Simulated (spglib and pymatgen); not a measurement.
**Li2MoF6 in P4₂/mnm**

Space group P4₂/mnm (No. 136); a = 4.646 Å, b = 4.646 Å, c = 9.066 Å, α = 90.00°, β = 90.00°, γ = 90.00°

```csv
atom,site,symmetry,x,y,z
Li,4e,2.mm,0.0000,0.0000,0.3340
Mo,2a,m.mm,0.0000,0.0000,0.0000
F,4f,m.2m,0.2959,0.2959,0.0000
F,8j,..m,0.2988,0.2988,0.3382
```

Question: Describe the stacking of atomic layers parallel to (100) and the surface mesh of an ideal cut.

Answer: Surface mesh 4.646 Å × 9.066 Å, angle 90.0°, area 42.12 Å². The stacking repeats (up to a lateral shift) every 4.646 Å. Layers (atoms within 0.1 Å grouped), per mesh:

```csv
layer,height (Å),atoms,formal charge,gap to next (Å)
1,0.00,Li2 Mo,+6,0.94
2,0.94,F3,-3,0.44
3,1.38,F3,-3,0.94
4,2.32,Li2 Mo,+6,0.94
5,3.26,F3,-3,0.44
6,3.71,F3,-3,0.94
```

With formal charges Li +1, Mo +4, F -1: the layers are charged, but a repeat unit that starts at layer 3 has no dipole, Tasker type II (non-polar for that cut).

The structure is the DFT-relaxed one (GGA, GGA+U or r2SCAN) of Materials Project entry mp-22439. Analysis: spglib and pymatgen, 0.01 Å.
